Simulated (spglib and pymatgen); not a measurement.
In$_{2}$CuSe$_{3}$I: a form to analyse

An unreduced description of a crystal follows.

```cif
data_CuIIn2Se3
_chemical_formula_sum 'Cu1 I1 In2 Se3'
_space_group_name_H-M_alt 'P 1'
_space_group_IT_number 1
_cell_length_a 11.25416
_cell_length_b 4.18820
_cell_length_c 7.41377
_cell_angle_alpha 73.593
_cell_angle_beta 131.492
_cell_angle_gamma 79.276
loop_
_space_group_symop_operation_xyz
  'x, y, z'
loop_
_atom_site_label
_atom_site_type_symbol
_atom_site_fract_x
_atom_site_fract_y
_atom_site_fract_z
_atom_site_occupancy
Cu1 Cu 0.16763 0.33904 0.05230 1
I1 I 0.09010 0.60536 0.59719 1
In1 In 0.41745 0.35020 0.78016 1
In2 In 0.66829 0.34202 0.54568 1
Se1 Se 0.33433 0.62179 0.32010 1
Se2 Se 0.87165 0.57791 0.87054 1
Se3 Se 0.62508 0.57791 0.11711 1
```

Q: Reduce this cell to its standard setting and name the space group.

A: Monoclinic, point group m, Pearson symbol mS14; the primitive cell holds 7 atoms. Sites, in one of the equivalent choices of origin:

Space group Cm (No. 8); a = 14.2237 Å, b = 4.1882 Å, c = 7.3161 Å, α = γ = 90.00°, β = 100.05°

| atom | site | symmetry | x | y | z |
|---|---|---|---|---|---|
| In | 2a | m | 0.4325 | 0.0000 | 0.8122 |
| In | 2a | m | 0.1899 | 0.0000 | 0.0630 |
| Cu | 2a | m | 0.1935 | 0.5000 | 0.5623 |
| Se | 2a | m | 0.4972 | 0.5000 | 0.0198 |
| Se | 2a | m | 0.2506 | 0.5000 | 0.2664 |
| Se | 2a | m | 0.2441 | 0.0000 | 0.7290 |
| I | 2a | m | 0.0047 | 0.5000 | 0.4848 |

Coordinates from mp-1224181 of the Materials Project (computed, not measured). By spglib and pymatgen, symprec 0.01 Å.
